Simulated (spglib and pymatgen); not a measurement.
## Ti$_{3}$Al$_{2}$NiC: one structure

Space group Fd-3m, origin choice 1 (No. 227); a = b = c = 11.457 Å, α = β = γ = 90.00°

| atom | site | symmetry | x | y | z |
|---|---|---|---|---|---|
| Ti | 48f | 2.mm | 0.0000 | 0.0000 | 0.1890 |
| Al | 32e | .3m | 0.4171 | 0.4171 | 0.4171 |
| Ni | 16d | .-3m | 0.6250 | 0.6250 | 0.6250 |
| C | 16c | .-3m | 0.1250 | 0.1250 | 0.1250 |

Q: Which lines does a powder of this crystal give with Cu Kα radiation (λ = 1.54184 Å)?

A: Simulated powder pattern, Cu Kα, λ = 1.54184 Å (kinematic, ideal powder, no thermal factors, no anomalous dispersion; the 30 strongest lines at most, above 1 %, up to 2θ = 90°):

```tsv
2θ (°)	d (Å)	I/Imax (%)	hkl
13.39	6.615	2.3	(111)
25.79	3.455	2.7	(311)
26.96	3.307	11	(222)
34.11	2.628	34	(331)
38.49	2.339	39	(422)
40.93	2.205	100	(511)+(333)
44.75	2.025	45	(440)
46.92	1.937	4.8	(531)
47.62	1.910	4.9	(442)
52.36	1.747	1.0	(533)
53.02	1.727	15	(622)
55.57	1.654	4.5	(444)
57.44	1.604	1.6	(551)+(711)
62.24	1.492	4.5	(553)+(731)
65.13	1.432	2.9	(800)
66.84	1.400	8.8	(733)
69.63	1.350	31	(822)+(660)
71.28	1.323	11	(555)+(751)
71.83	1.314	5.5	(662)
74.00	1.281	3.1	(840)
75.61	1.258	5.2	(753)+(911)
76.15	1.250	2.3	(842)
84.06	1.152	17	(933)+(771)
86.66	1.123	3.6	(10 2 0)+(862)
88.22	1.108	3.8	(951)+(773)
88.74	1.102	8.0	(10 2 2)+(666)
```

The structure is the DFT-relaxed one (GGA, GGA+U or r2SCAN) of Materials Project entry mp-505538. Worked out with spglib and pymatgen to 0.01 Å.
